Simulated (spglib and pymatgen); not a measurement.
```yaml
crystal:
  lattice:
    - [1.96524, -5.03308, 0.00000]
    - [1.96524, 5.03308, 0.00000]
    - [0.00000, 0.00000, 9.68070]
  atoms:
    - { symbol: Sb, position: [0.63497, 0.36503, 0.56462] }
    - { symbol: Sb, position: [0.36503, 0.63497, 0.43538] }
    - { symbol: Sb, position: [0.36503, 0.63497, 0.06462] }
    - { symbol: Sb, position: [0.63497, 0.36503, 0.93538] }
    - { symbol: O, position: [0.70717, 0.29283, 0.75000] }
    - { symbol: O, position: [0.29283, 0.70717, 0.25000] }
    - { symbol: O, position: [0.44963, 0.55037, 0.61930] }
    - { symbol: O, position: [0.55037, 0.44963, 0.38070] }
    - { symbol: O, position: [0.55037, 0.44963, 0.11930] }
    - { symbol: O, position: [0.44963, 0.55037, 0.88070] }
    - { symbol: O, position: [0.18358, 0.81642, 0.53662] }
    - { symbol: O, position: [0.81642, 0.18358, 0.46338] }
    - { symbol: O, position: [0.81642, 0.18358, 0.03662] }
    - { symbol: O, position: [0.18358, 0.81642, 0.96338] }
```

**Question.** Give the reciprocal lattice vectors (with 2π) and the volume of the Brillouin zone.

**Answer.** rows in 1/Å:
```
 1.5986  -0.6242   0.0000
 1.5986   0.6242   0.0000
 0.0000   0.0000   0.6490
```

Zone volume 1.295 Å⁻³.

**Question.** Reduce the Γ-centred 6×6×4 Monkhorst–Pack mesh by symmetry and time reversal: how many points are left?

**Answer.** 39 of 144.

Structure: Materials Project mp-1043381, relaxed with DFT. Analysis: spglib and pymatgen, 0.01 Å.
